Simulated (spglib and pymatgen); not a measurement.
# Sc(CoGe)₆ in P6/mmm

Space group P6/mmm (No. 191); a = b = 5.0437 Å, c = 7.7906 Å, α = β = 90.00°, γ = 120.00°

```
atom  site  symmetry       x       y       z
----  ----  --------  ------  ------  ------
Sc      1a     6/mmm  0.0000  0.0000  0.0000
Co      6i       2mm  0.5000  0.5000  0.2496
Ge      2d      -6m2  0.3333  0.6667  0.5000
Ge      2c      -6m2  0.3333  0.6667  0.0000
Ge      2e       6mm  0.0000  0.0000  0.3398
```

Problem. Do the factor-group analysis of the Γ-point phonons.

Solution. Point group 6/mmm, 13 atoms in the primitive cell, 39 modes. Γ = 2A1g + 3B1g + B2g + 3E1g + 3E2g + 5A2u + B1u + B2u + 6E1u + E2u. Acoustic: A2u + E1u. IR active: 4A2u + 5E1u. Raman active: 2A1g + 3E1g + 3E2g. Silent: 3B1g + B2g + B1u + B2u + E2u. (Labels as in phonopy's character tables, standard setting.)

Coordinates from mp-1104953 of the Materials Project (computed, not measured). By spglib and pymatgen, symprec 0.01 Å.
